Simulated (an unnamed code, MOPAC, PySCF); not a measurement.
Process, species as SMILES: [SiH2][SiH](C)C → [CH2][SiH2]C[SiH3]

Quantity: isomerisation energy (enthalpy at 298 K), in kcal/mol. Conventions: 6-31G* and kin with 6d, 5d where marked; frozen cores in correlated levels; non-relativistic; open shells spin-unrestricted; spin-orbit terms left out; 6-311+G** with 5d, 6d on Na to Ar in the unnamed code; dispersion terms only where a functional's name holds one; LANL2DZ with its own core potentials from Na on. Basis-set limits of correlation are two-point, X^-3; Hartree-Fock from the larger set. Ab initio and DFT rows: single points at B3LYP-D3(BJ) geometries (unnamed code), with unscaled harmonic terms from B3LYP/6-31G* (unnamed code) at its own minima. Semi-empirical rows: MOPAC heats of formation at their own minima for 298 K.

Coupled cluster (unnamed code) is a level with limits of its own, used here on species with T1 under 0.025 (0.045 for open shells) and stable references: CCSD(T)/CBS(cc-pV(T+d)Z,cc-pV(Q+d)Z).

Value to compare with, CCSD(T)/CBS(cc-pV(T+d)Z,cc-pV(Q+d)Z) (unnamed code): 10.3 kcal/mol.

| level | program | isomerisation energy (enthalpy at 298 K) (kcal/mol) | difference |
|---|---|---|---|
| MNDO | MOPAC | -15.7 | -26.0 |
| HF/STO-3G | unnamed code | 4.1 | -6.2 |
| HF/3-21G | unnamed code | 12.4 | 2.1 |
| HF/LANL2DZ | unnamed code | 13.0 | 2.7 |
| PBE/STO-3G | unnamed code | 11.5 | 1.2 |
| BP86/def2-SVP | PySCF | 15.1 | 4.8 |
| B3LYP/3-21G | unnamed code | 20.6 | 10.3 |
| B3LYP/LANL2DZ | unnamed code | 17.9 | 7.6 |
| B3LYP/6-31G* | unnamed code | 13.1 | 2.8 |
| B3LYP/6-31+G* | unnamed code | 12.5 | 2.2 |
| B3LYP/6-31G** | unnamed code | 13.6 | 3.3 |
| B3LYP/6-311+G** | unnamed code | 11.8 | 1.5 |
| M06-2X/6-311+G** | PySCF | 13.2 | 2.9 |
| MP2/LANL2DZ | unnamed code | 16.0 | 5.7 |
| B3LYP-D3(BJ)/def2-TZVPD | unnamed code + dftd3 | 10.6 | 0.3 |
| PBE0/def2-TZVPD | unnamed code | 13.8 | 3.5 |
| B2PLYP-D3(BJ)/def2-TZVPD | unnamed code + dftd3 | 10.2 | -0.1 |

Among the 14 habitual levels, MNDO lies farthest from CCSD(T)/CBS(cc-pV(T+d)Z,cc-pV(Q+d)Z) (unnamed code) (-26.0 kcal/mol); 12 of 14 lie above it, and their mean absolute difference is 5.7 kcal/mol, the median 3.1. One case shows no general order.

The levels are drawn from those run, B3LYP/6-31G* more often than the rest, none by its result; left out are runs that failed, that the program found above a lower state of the same kind, or whose <S^2> lies over 0.5 above the pure value.
